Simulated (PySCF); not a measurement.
Gas-phase reaction: 2 TaF5 + O2 = 2 TaOF3 + 4 F

Energies from PySCF, thermal terms from the rigid-rotor harmonic-oscillator model, ideal gas at 1 bar. † marks an energy on the PBE0/def2-TZVP geometry and frequencies. CCSD(T) freezes the core. Open shells (unrestricted): O2 (multiplicity 3), F (multiplicity 2, electronic degeneracy 6); the rest are closed-shell singlets. Spin-orbit splitting is ignored; it lowers the true energy and changes the entropy of F. B3LYP is the form with VWN-RPA correlation. Ta: scalar-relativistic def2 core potential, no spin-orbit coupling. TaOF3: computed as isolated molecules; such fragments, hydroxides, amides, oligomers or adducts are transient or little studied in the gas. CCSD(T) isn't extrapolated to the basis-set limit; its ΔH°(298 K) is 1177.7 kJ in def2-SVP and 1208.5 kJ in def2-TZVPP. The harmonic model lacks anharmonicity and excited electronic states, which grow with temperature; levels with a mode under 35 cm⁻¹ are left out. Soft modes under 120 cm⁻¹ make the harmonic entropy rough for TaF5. Warning, large T1 diagnostic: TaOF3 (CCSD(T)/def2-SVP†).

ΔH° and ΔS° at 298 K: B3LYP/def2-TZVP† 1243 kJ, 389 J/K; CCSD(T)/def2-SVP† 1178 kJ, 389 J/K; CCSD(T)/def2-TZVPP† 1208 kJ, 389 J/K; M06-2X/def2-TZVP† 1245 kJ, 389 J/K.

Task: With the heat capacities included, give log10 K (1 bar) at 800, 1000, 1400, 1800, 2000 K from B3LYP/def2-TZVP†, CCSD(T)/def2-SVP†, CCSD(T)/def2-TZVPP†, M06-2X/def2-TZVP†.

Result: 
```tsv
T (K)	B3LYP/def2-TZVP†	CCSD(T)/def2-SVP†	CCSD(T)/def2-TZVPP†	M06-2X/def2-TZVP†
800	-60.7	-56.4	-58.4	-60.8
1000	-44.4	-41.0	-42.6	-44.5
1400	-25.8	-23.4	-24.6	-25.9
1800	-15.5	-13.6	-14.5	-15.6
2000	-11.9	-10.2	-11.0	-12.0
```
